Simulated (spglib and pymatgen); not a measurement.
```cif
data_Au4Si4Sm2
_chemical_formula_sum 'Sm2 Si4 Au4'
_space_group_name_H-M_alt 'I4/mmm'
_space_group_IT_number 139
_space_group_name_Hall '-I 4 2'
_cell_length_a 4.29451
_cell_length_b 4.29451
_cell_length_c 10.15413
_cell_angle_alpha 90.000
_cell_angle_beta 90.000
_cell_angle_gamma 90.000
loop_
_atom_site_label
_atom_site_type_symbol
_atom_site_symmetry_multiplicity
_atom_site_Wyckoff_symbol
_atom_site_fract_x
_atom_site_fract_y
_atom_site_fract_z
_atom_site_occupancy
Sm1 Sm 2 a 0.00000 0.00000 0.00000 1
Si1 Si 4 e 0.00000 0.00000 0.38616 1
Au1 Au 4 d 0.00000 0.50000 0.25000 1
```

Q: Describe the stacking of atomic layers parallel to (001) and the surface mesh of an ideal cut.

A: Surface mesh 4.295 Å × 4.295 Å, angle 90.0°, area 18.44 Å². The stacking repeats (up to a lateral shift) every 5.077 Å. Layers (atoms within 0.1 Å grouped), per mesh:

| layer | height (Å) | atoms | gap to next (Å) |
|---|---|---|---|
| 1 | 0.00 | Si | 1.16 |
| 2 | 1.16 | Sm | 1.16 |
| 3 | 2.31 | Si | 1.38 |
| 4 | 3.69 | Au2 | 1.38 |

Coordinates from mp-13466 of the Materials Project (computed, not measured). (spglib and pymatgen; tolerance 0.01 Å.)
